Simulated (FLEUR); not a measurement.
# MnZn: cost and accuracy of the functional, part 4 of 4

How far do the magnetic results of MnZn hang on the functional?

FLEUR MaX-R8.1; several functionals; all-electron FLAPW, Dirac cores, scalar-relativistic bands.

So far, largest spin moment in the muffin-tin sphere (μB): step 2 (rung 1 (LDA (VWN)), start ferro +, LDA LAPW, FLEUR) 3.10; step 8 (rung 4 (revPBE), start ferro +, revPBE LAPW, FLEUR) 3.29; step 9 (rung 4 (revPBE), start antiferro q=(0,1/2,1/2) +-, revPBE LAPW, FLEUR) 3.47; step 10 (rung 5 (Wu-Cohen GGA), start ferro +, Wu-Cohen LAPW, FLEUR) 3.19; step 11 (rung 5 (Wu-Cohen GGA), start antiferro q=(0,1/2,1/2) +-, Wu-Cohen LAPW, FLEUR) 3.39.

### 12. Set 6 (PW91), start ferro +

Level of this step: PW91; all-electron FLAPW, Dirac cores, scalar-relativistic bands (FLEUR).

The k list default-1 (kpts.xml, not shown) is a Γ-centred 10×10×10 mesh.

File inp.xml:

```
<?xml version="1.0" encoding="UTF-8" standalone="no"?>
<fleurInput fleurInputVersion="0.39">
   <comment>
      MnZn
   </comment>
   <calculationSetup>
      <cutoffs Kmax="3.6" Gmax="10.8" GmaxXC="10.8" numbands="0"/>
      <scfLoop itmax="90" minDistance="0.00002" maxIterBroyd="15" imix="Anderson" alpha="0.05" precondParam="0.0" spinf="2.0" sdNocoIR="T"/>
      <coreElectrons ctail="T" frcor="F" kcrel="0" coretail_lmax="0"/>
      <xcFunctional name="pw91" relativisticCorrections="F"/>
      <magnetism jspins="2"/>
      <soc l_soc="F" theta="0.0" phi="0.0" spav="F"/>
      <expertModes spex="0" secvar="F"/>
      <geometryOptimization l_f="F" forcealpha="1.0" forcemix="BFGS" epsdisp="0.00001" epsforce="0.00001"/>
      <ldaU l_linMix="F" mixParam="0.05" spinf="1.0"/>
   </calculationSetup>
   <cell>
      <bzIntegration valenceElectrons="27.0" mode="hist" fermiSmearingEnergy="0.00183747">
         <kPointListSelection listName="default-1"/>
         <xi:include xmlns:xi="http://www.w3.org/2001/XInclude" href="kpts.xml"> </xi:include>
      </bzIntegration>
      <xi:include xmlns:xi="http://www.w3.org/2001/XInclude" href="sym.xml"> </xi:include>
      <bulkLattice scale="1.0">
         <bravaisMatrix>
            <row-1>    5.8014592025219995     0.0000000000000000     0.0000000000000000</row-1>
            <row-2>    0.0000000000000000     5.8014592025219995     0.0000000000000000</row-2>
            <row-3>    0.0000000000000000     0.0000000000000000     5.8014592025219995</row-3>
         </bravaisMatrix>
      </bulkLattice>
   </cell>
   <atomSpecies>
      <species name="Manganese 3.500" element="Mn" atomicNumber="25">
         <mtSphere radius="2.45" gridPoints="811" logIncrement="0.015"/>
         <atomicCutoffs lmax="10" lnonsphr="8"/>
         <electronConfig flipSpins="F">
            <coreConfig>(1s1/2) (2s1/2) (2p1/2) (2p3/2)</coreConfig>
            <valenceConfig>(3s1/2) (3p1/2) (3p3/2) (4s1/2) (3d3/2) (3d5/2)</valenceConfig>
            <stateOccupation state="(3d3/2)" spinUp="1.25" spinDown="0.75"/>
            <stateOccupation state="(3d5/2)" spinUp="3.0" spinDown="0.0"/>
         </electronConfig>
         <energyParameters s="4" p="4" d="3" f="4"/>
         <lo type="SCLO" l="0" n="3" eDeriv="0"/>
         <lo type="SCLO" l="1" n="3" eDeriv="0"/>
      </species>
      <species name="Zinc (Zn)" element="Zn" atomicNumber="30">
         <mtSphere radius="2.45" gridPoints="811" logIncrement="0.015"/>
         <atomicCutoffs lmax="10" lnonsphr="8"/>
         <electronConfig flipSpins="F">
            <coreConfig>(1s1/2) (2s1/2) (2p1/2) (2p3/2) (3s1/2) (3p1/2) (3p3/2)</coreConfig>
            <valenceConfig>(4s1/2) (3d3/2) (3d5/2)</valenceConfig>
         </electronConfig>
         <energyParameters s="4" p="4" d="3" f="4"/>
      </species>
   </atomSpecies>
   <atomGroups>
      <atomGroup species="Manganese 3.500">
         <relPos label="                   1">.0000000000 .0000000000 .0000000000</relPos>
         <force calculate="T" relaxXYZ="TTT"/>
      </atomGroup>
      <atomGroup species="Zinc (Zn)">
         <relPos label="                   2">1.000/2.000 1.000/2.000 1.000/2.000</relPos>
         <force calculate="T" relaxXYZ="TTT"/>
      </atomGroup>
   </atomGroups>
   <output dos="F" band="F" slice="F">
      <bandDOS minEnergy="-.5*Htr" maxEnergy="0.5*Htr" sigma="0.015" storeEVData="T"/>
      <plotting iplot="0" polar="F">
         <plot TwoD="T" vec1="  1.0  0.0  0.0" vec2="  0.0  1.0  0.0" vec3="  0.0  0.0  1.0" zero="  0.0  0.0  0.0" file="plot"/>
      </plotting>
      <moessbauerParams electricFieldGradient="F" isomerShift="F" coreHyperfine="F" valenceHyperfine="F"/>
   </output>
</fleurInput>
```

File crystal.txt:

```
MnZn
&input film=F cartesian=F /
3.07000000000  0.00000000000  0.00000000000
0.00000000000  3.07000000000  0.00000000000
0.00000000000  0.00000000000  3.07000000000
1.8897261246
1.0 1.0 1.0

2
25 0.00000000000  0.00000000000  0.00000000000 : 3.500
30 0.50000000000  0.50000000000  0.50000000000

&kpt div1=10 div2=10 div3=10 gamma=T /
```

On the command line:

```
$ OMP_NUM_THREADS=1 inpgen -f crystal.txt > inpgen.log  # inp.xml is then edited as shown
$ OMP_NUM_THREADS=1 mpirun -n 4 fleur_MPI > fleur.log
```

What it wrote:

```text
[banner, memory and clock lines left out]
Welcome to FLEUR        (www.flapw.de)
      MaX-Release 8.1          (www.max-centre.eu)

 ========== k-point set info ==========
 Selected k-point list: default-1
 k-point list type: mesh
 10 x 10 x 10
 Number of k points: 56

 [... set-up left out ...]
 Iteration:     1   Distance:      16.10198260 me/bohr^3
 Iteration:     2   Distance:      11.43398466 me/bohr^3
 Iteration:     3   Distance:       5.25710827 me/bohr^3
 Iteration:     4   Distance:       4.54366616 me/bohr^3
 Iteration:     5   Distance:       2.66395884 me/bohr^3
[...]
<sumOfEigenvalues value="    -1700.9385351348">
               <coreElectrons value="-1688.5124763059"/>
               <valenceElectrons value="-12.4260588289"/>
            </sumOfEigenvalues>
         [... left out ...]
            <freeEnergy value="-2955.5223132235"/>
            <extrapolationTo0K value="-2955.5221386898"/>
         </totalEnergy>
         <densityConvergence units="me/bohr^3">
            <chargeDensity spin="1" distance="0.0000033993"/>
            <chargeDensity spin="2" distance="0.0000043120"/>
            <overallChargeDensity distance="0.0000066757"/>
            <spinDensity distance="0.0000039662"/>
         </densityConvergence>
      </iteration>
```

It took 13 s on 4 MPI ranks of Intel Xeon 6975P-C (Granite Rapids), shared host; peak memory 0.26 GiB; 52 s of CPU time.

This step gave:

| Property | Result |
| --- | --- |
| free energy | -80423.8592 eV |
| program's band gap on this mesh (in a metal only a level spacing) | 0.009764 eV |
| magnetization | 3.116 μB |
| final state | ferromagnetic, with opposed induced moments |
| largest moment | 3.213 μB |

The largest moment moves by +0.02 μB from set 5, at 1.0 times its CPU time.

### 13. Set 6 (PW91), start antiferro q=(0,1/2,1/2) +-

The k list default-1 (kpts.xml, not shown) is a Γ-centred 10×5×10 mesh.

inp.xml: that of step 12 with these lines changed.

```diff
@@ -17,3 +17,3 @@
    <cell>
-      <bzIntegration valenceElectrons="27.0" mode="hist" fermiSmearingEnergy="0.00183747">
+      <bzIntegration valenceElectrons="54.0" mode="hist" fermiSmearingEnergy="0.00183747">
          <kPointListSelection listName="default-1"/>
@@ -25,4 +25,4 @@
             <row-1>    5.8014592025219995     0.0000000000000000     0.0000000000000000</row-1>
-            <row-2>    0.0000000000000000     5.8014592025219995     0.0000000000000000</row-2>
-            <row-3>    0.0000000000000000     0.0000000000000000     5.8014592025219995</row-3>
+            <row-2>    0.0000000000000000    11.6029184050439991     0.0000000000000000</row-2>
+            <row-3>    0.0000000000000000     5.8014592025219995     5.8014592025219995</row-3>
          </bravaisMatrix>
@@ -39,2 +39,15 @@
             <stateOccupation state="(3d5/2)" spinUp="3.0" spinDown="0.0"/>
+         </electronConfig>
+         <energyParameters s="4" p="4" d="3" f="4"/>
+         <lo type="SCLO" l="0" n="3" eDeriv="0"/>
+         <lo type="SCLO" l="1" n="3" eDeriv="0"/>
+      </species>
+      <species name="Manganese -3.500" element="Mn" atomicNumber="25">
+         <mtSphere radius="2.45" gridPoints="811" logIncrement="0.015"/>
+         <atomicCutoffs lmax="10" lnonsphr="8"/>
+         <electronConfig flipSpins="F">
+            <coreConfig>(1s1/2) (2s1/2) (2p1/2) (2p3/2)</coreConfig>
+            <valenceConfig>(3s1/2) (3p1/2) (3p3/2) (4s1/2) (3d3/2) (3d5/2)</valenceConfig>
+            <stateOccupation state="(3d3/2)" spinUp="0.75" spinDown="1.25"/>
+            <stateOccupation state="(3d5/2)" spinUp="0.0" spinDown="3.0"/>
          </electronConfig>
@@ -59,4 +72,9 @@
       </atomGroup>
+      <atomGroup species="Manganese -3.500">
+         <relPos label="                   2">.0000000000 1.000/2.000 .0000000000</relPos>
+         <force calculate="T" relaxXYZ="TTT"/>
+      </atomGroup>
       <atomGroup species="Zinc (Zn)">
-         <relPos label="                   2">1.000/2.000 1.000/2.000 1.000/2.000</relPos>
+         <relPos label="                   3">1.000/2.000 .0000000000 1.000/2.000</relPos>
+         <relPos label="                   4">1.000/2.000 1.000/2.000 1.000/2.000</relPos>
          <force calculate="T" relaxXYZ="TTT"/>
```

File crystal.txt:

```
MnZn
&input film=F cartesian=F /
3.07000000000  0.00000000000  0.00000000000
0.00000000000  6.14000000000  0.00000000000
0.00000000000  3.07000000000  3.07000000000
1.8897261246
1.0 1.0 1.0

4
25 0.00000000000  0.00000000000  0.00000000000 : 3.500
25 0.00000000000  0.50000000000  0.00000000000 : -3.500
30 0.50000000000  0.00000000000  0.50000000000
30 0.50000000000  0.50000000000  0.50000000000

&kpt div1=10 div2=5 div3=10 gamma=T /
```

What it wrote:

```text
[banner, memory and clock lines left out]
Welcome to FLEUR        (www.flapw.de)
      MaX-Release 8.1          (www.max-centre.eu)

 ========== k-point set info ==========
 Selected k-point list: default-1
 k-point list type: mesh
 10 x 5 x 10
 Number of k points: 108

 [... set-up left out ...]
 Iteration:     1   Distance:      15.79886024 me/bohr^3
 Iteration:     2   Distance:      11.32163773 me/bohr^3
 Iteration:     3   Distance:       5.37941768 me/bohr^3
 Iteration:     4   Distance:       4.63669311 me/bohr^3
 Iteration:     5   Distance:       2.92399745 me/bohr^3
[...]
<sumOfEigenvalues value="    -3401.8720479171">
               <coreElectrons value="-3376.9905081396"/>
               <valenceElectrons value="-24.8815397775"/>
            </sumOfEigenvalues>
         [... left out ...]
            <freeEnergy value="-5911.0321762841"/>
            <extrapolationTo0K value="-5911.0315855272"/>
         </totalEnergy>
         <densityConvergence units="me/bohr^3">
            <chargeDensity spin="1" distance="0.0000033177"/>
            <chargeDensity spin="2" distance="0.0000033180"/>
            <overallChargeDensity distance="0.0000039034"/>
            <spinDensity distance="0.0000053661"/>
         </densityConvergence>
      </iteration>
```

Elapsed: 71 s, on 4 MPI ranks; peak memory 0.42 GiB; 4.7 min of CPU time.

Numbers from this step:

| Item | Value |
| --- | --- |
| free energy | -160847.3797 eV |
| program's band gap on this mesh (in a metal only a level spacing) | 0.01665 eV |
| magnetization | 0 μB |
| final state | antiferromagnetic |
| largest moment | 3.410 μB |

This start lies +169.4 meV a seeded atom from the first, a change of -0.0 meV since set 5; its largest moment is 3.41 μB.

### 14. The sets together

List, by row:

| set | functional | state from the first start | state from the second start | second less first (meV a seeded atom) | moment, first (μB) | moment, second (μB) | CPU time (s), all starts |
| --- | --- | --- | --- | --- | --- | --- | --- |
| 1 | LDA (VWN) | ferromagnetic | antiferromagnetic | 185.7 | 3.105 | 3.238 | 284.7 |
| 2 | PBE | ferromagnetic | antiferromagnetic | 168.7 | 3.225 | 3.418 | 323.8 |
| 3 | PBEsol | ferromagnetic | antiferromagnetic | 169.4 | 3.213 | 3.399 | 300.7 |
| 4 | revPBE | ferromagnetic | antiferromagnetic | 162.3 | 3.291 | 3.473 | 309.4 |
| 5 | Wu-Cohen GGA | ferromagnetic | antiferromagnetic | 169.4 | 3.195 | 3.386 | 328.9 |
| 6 | PW91 | ferromagnetic | antiferromagnetic | 169.4 | 3.213 | 3.41 | 336.9 |

### 15. What came out

```yaml
range_of_the_moment_in_the_table_first_start: 3.10 to 3.29 μB
range_of_cpu_time: 4.7 min to 5.6 min
range_of_the_energy_difference: 162 to 186 meV a seeded atom
```

For the first start the functionals give moments from 3.10 to 3.29 μB and energy differences from 162 to 186 meV a seeded atom, so the choice is one of physics, not of convergence; all use the same cell, so differences in their own lattice constants don't enter. The first start ends lower on every set. Differences are of free energies, so a wide smearing enters them.

[Logs and program files are shortened in this print: banners, set-up blocks, solver, clock and traceback lines can be left out without a mark of their own.]

[Logs are printed without paths, hosts, clocks, repeated set-up lines and the standing remarks that a program may print on its own settings, such as how far it seeks lower states.]

[Hosts, paths, dates, database ids (printed as entryN), source tags and the programs' standing remarks are cut or masked in the printed files.]

[Where a cell is said to come from a database of computed structures, the database is the Materials Project.]
